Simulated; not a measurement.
# Structural relaxation of random alloy of the zinc-blende AlAs-InAs line, x = 0.375 (64 atoms), part 2 of 2

How does random alloy of the zinc-blende AlAs-InAs line, x = 0.375 (64 atoms) relax, and what do bonds, charges and levels look like afterwards?

Kohn-Sham DFT, PBE, PAW (set soft_2), plane waves.

The cell: 20 Al, 32 As and 12 In. The host structure and its lattice constant were typed by rule, without a check against the phase diagram.

So far. Step 3 (Cell and atoms relaxed): The relaxation changed the energy by -54.3 meV/atom, and atoms moved by 0.12 Å r.m.s., 0.23 Å at most.

**5. Single point at the relaxed geometry (continued)**

Valence density in the ac plane at fractional y = 0.000, with atoms of Al and In within 0.2 Å of it. It is the smooth field of the valence electrons, not physical close to the nuclei.

Ten steps, logarithmic in the rise over the least value, from '0' (0 e/Å³) to '9' (11 e/Å³), each cell a mean:
```
112110000000111111121100000001111
122110000000111111221110000011121
111111111111111111111111111111111
011111223221111000011122332211100
000112467642100000001135776321000
000013699853100000001247998521000
000013689852100000001136887421000
000112345432100000001123444211000
011111112111111111111111111111110
111111000011112222211100000111111
112110000000123566421000000011121
011110000000125899631000000001110
111110000000125898631000000011221
111110000000113455321100000111222
111111111111111122111111111112111
000111223221110000001112222211110
000012467642100000001125665321000
000013689963100000001247997421000
000012589853110000001247997421000
000112345432111000001124554211000
011111111111111111111111221111110
111111100001112211111110000111111
112111000000112211111100000011121
011110000000111100111000000001110
```
Columns run along a (11.8 Å), rows up along c (11.8 Å). Atoms in or near the plane, at fractional coordinates: Al at (0.00, 0.00), In at (0.25, 0.25), Al at (0.00, 0.50), In at (0.25, 0.75), Al at (0.50, 0.00), In at (0.75, 0.25), In at (0.50, 0.50), In at (0.75, 0.75).

Mean Löwdin charges: Al +0.39, As -0.31, In +0.29 e. Charges this small depend on the projection, at times even in sign. The charge on As changes by +0.020 e for each In neighbour that takes the place of another kind, on average. The largest share in the top eV of filled states is As p (79 % of the projected weight), and in the lowest eV of empty states Al p (31 % of the projected weight).

Local excerpt of 17 atoms (numbers count through the whole input) about Al7, picked at random; x, y, z are measured from there.

```
atom      x      y      z  distance (Å)  bonds  Löwdin charge (e)
 Al7   0.00   0.00   0.00          0.00      4               0.39
As14   1.52  -1.39  -1.39          2.48      4              -0.32
As12  -1.51   1.35  -1.43          2.48      4              -0.30
 As2  -1.51  -1.46   1.33          2.49      4              -0.30
 As8   1.48   1.45   1.41          2.50      4              -0.31
In13  -0.10  -2.86  -2.91          4.08      4               0.29
Al43   2.90   0.08  -2.87          4.08      4               0.39
Al33   2.93  -2.87   0.06          4.10      4               0.39
Al35   2.89   0.09   2.92          4.11      4               0.39
Al49   2.97   2.93   0.05          4.17      4               0.39
In29  -0.05   2.93  -2.97          4.17      4               0.29
 In5  -0.05  -2.92   2.98          4.17      4               0.29
Al11  -2.99   0.03  -2.91          4.17      4               0.39
 Al1  -3.02  -2.91   0.00          4.20      4               0.39
 In3  -2.99   0.03   2.97          4.22      4               0.30
In21   0.00   2.97   3.03          4.24      4               0.29
In17  -3.08   2.98   0.00          4.28      4               0.30
```

The column of bonds counts only the pairs As-Al within 2.93 Å, As-In within 3.08 Å; other neighbours, such as metal atoms beside each other in a compound, aren't counted, and periodic images can show an atom twice.

**6. K-mesh 3×3×3**

A denser mesh tests the sampling of the Brillouin zone.

input.yaml

```yaml
crystal:
  lattice:
    - [11.78102, -0.00147, 0.00149]
    - [-0.00147, 11.78062, 0.00097]
    - [0.00149, 0.00097, 11.78171]
  atoms:
    [... the 64 atom lines of step 5 ...]
kpoints:
  mp_grid: { grid: [3, 3, 3] }
hamiltonian:
  xc: pbe
scf:
  occupations: { method: fermi_dirac, width: 0.1 }
output:
  forces: true
  stress: true
  populations: true
  dos:
    method: { smearing: { sigma: 0.08 } }
    de: 0.05
    projected: { site_lists: { Al: [Al], As: [As], In: [In] } }
  eigenvalues: true
```

Launch:

```sh
dft run input.yaml --threads 6 --pin off --max-ram 76800MiB --backend cuda --events-out ev --progress --plain --runs-dir out
```

The job ended after 14 s (1 × NVIDIA H100 80GB HBM3 with 6 threads of AMD EPYC 7R13 (Zen 3), shared host; peak memory 2.9 GiB; 45 s of CPU time).

That memory is the host's; the program planned up to 32.3 GiB on the GPU.

Geometry and reference: those of the single point at the relaxed geometry.

Forces differ from those of the single point at the relaxed geometry by 0.71 meV/Å r.m.s.; the energy by -1.4 meV/atom. It took 14 s and 9 cycles; the reference's time can't be set against it, since the two runs asked for unlike analyses.

**7. Functional PBEsol**

PBEsol restores the gradient expansion of exchange for slowly varying densities and usually gives shorter bonds in solids than PBE.

This step: Kohn-Sham DFT, PBEsol, PAW (set soft_2), plane waves.

Changes to input.yaml since step 6:

```diff
@@ -8,5 +8,5 @@
 kpoints:
-  mp_grid: { grid: [3, 3, 3] }
+  mp_grid: { grid: [2, 2, 2] }
 hamiltonian:
-  xc: pbe
+  xc: pbesol
 scf:
```

Wall time 7.3 s (1 × NVIDIA H100 80GB HBM3 with 6 threads); peak memory 2.8 GiB; 20 s of CPU time.

That memory is the host's; the program planned up to 20.5 GiB on the GPU.

Geometry and reference: those of the single point at the relaxed geometry.

Forces differ from those of the single point at the relaxed geometry by 32 meV/Å r.m.s.; the pressure by -2.2 GPa and the level spacing by -0.076 eV.

**8. All settings compared**

Each row is set against the single point at the relaxed geometry (Kohn-Sham DFT, PBE, PAW (set soft_2), plane waves; r.m.s. force component 0.00168 eV/Å). Energies are set beside the reference only for runs with its functional, potentials and electron count. Times are for 1 × NVIDIA H100 80GB HBM3 with 6 threads of AMD EPYC 7R13 (Zen 3), shared host. The reference's time includes grids, which some other runs skip.

```
              run  Δ force, r.m.s. (meV/Å)  Δ energy (meV/atom)  Δ pressure (GPa)  Δ gap (eV)  cycles   time  host memory (GiB)  planned on the GPU (GiB)
        reference                        -                    -                 -           -       9  9.9 s                2.8                        20
     k-mesh 3×3×3                    0.713                -1.39            0.0165      5.0e-4       9   14 s                2.9                        32
functional PBEsol                     32.2                    -             -2.18     -0.0757       9  7.3 s                2.8                        20
```

**9. Results**

| Item | Value |
| --- | --- |
| energy change in the relaxation | -54.3 meV/atom |
| r.m.s. displacement | 0.12 Å |
| largest displacement | 0.231 Å |
| free energy per atom | -3646.0172 eV/atom |
| density | 4.382 g/cm³ |
| pressure | -0.001778 GPa |
| r.m.s. force component | 0.00168 eV/Å |
| spacing of highest filled and lowest empty level | 0.8068 eV |
| wall time of the 5 DFT runs | 55 s |

**Reading.** Relaxation lowers the energy by 54.3 meV/atom and moves atoms by 0.12 Å r.m.s.; the r.m.s. force component goes from 0.60 to 0.0017 eV/Å. Displacements are taken in the final cell, so they leave out its strain. By the final cutoffs no bond was broken or made. The cell shrank by 0.6 % in volume. From the first step to the last the energy fell by 3.475 eV, across changes of basis, and the largest move was 0.23 Å (As24). The As-In bonds change most in mean length: from 2.553 Å (spread 0.030) to 2.652 Å (spread 0.012). Counting bonds as in the table, all Al atoms have 4, all As atoms have 4 and all In atoms have 4 bonded neighbours. The highest filled and lowest empty levels lie 0.807 eV apart (on the run's k-points), but 1 level is partly filled, by over 2 %, under the smearing.

The change to functional PBEsol moves the forces by 32 meV/Å r.m.s.

[Logs are printed without paths, hosts, clocks, repeated set-up lines and the standing remarks that a program may print on its own settings, such as how far it seeks lower states.]

[Hosts, paths, dates, database ids (printed as entryN), source tags and the programs' standing remarks are cut or masked in the printed files.]
